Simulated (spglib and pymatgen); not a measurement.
Simulated powder pattern, Cu Kα1, λ = 1.54056 Å (kinematic, ideal powder, no thermal factors, no anomalous dispersion; the 14 strongest lines at most, above 1 %, up to 2θ = 90°):

```
2θ (°)  I/Imax (%)
------  ----------
23.28           55
28.64          100
29.58           15
29.94           85
34.59           43
35.50           29
36.43           23
48.86           29
50.15           18
50.30           21
51.92           23
58.87           15
62.55           14
63.16           14
```

Problem. To which candidate does the pattern belong?
A) Ba2Yb(CuO2)4, Cmmm (No. 65), a = 3.8324 Å, b = 27.8940 Å, c = 3.8642 Å, α = β = γ = 90.00°
B) KYb(WO4)2, C2/c (No. 15), a = 11.2146 Å, b = 10.8467 Å, c = 7.4875 Å, α = γ = 90.00°, β = 131.01°
C) TbCu(WO4)2, P-1 (No. 2), a = 7.1187 Å, b = 7.3602 Å, c = 7.4241 Å, α = 113.85°, β = 116.02°, γ = 90.96°
D) YbCu(WO4)2, P2/c (No. 13), a = 5.0622 Å, b = 6.0346 Å, c = 10.8319 Å, α = γ = 90.00°, β = 114.49°

Solution. D, YbCu(WO4)2, P2/c (No. 13), a = 5.0622 Å, b = 6.0346 Å, c = 10.8319 Å, α = γ = 90.00°, β = 114.49°

Other candidates: Ba2Yb(CuO2)4, DFT-relaxed, Materials Project mp-15039; KYb(WO4)2, DFT-relaxed, Materials Project mp-17870; TbCu(WO4)2, DFT-relaxed, Materials Project mp-18538.

Coordinates from mp-16867 of the Materials Project (computed, not measured). By spglib and pymatgen, symprec 0.01 Å.
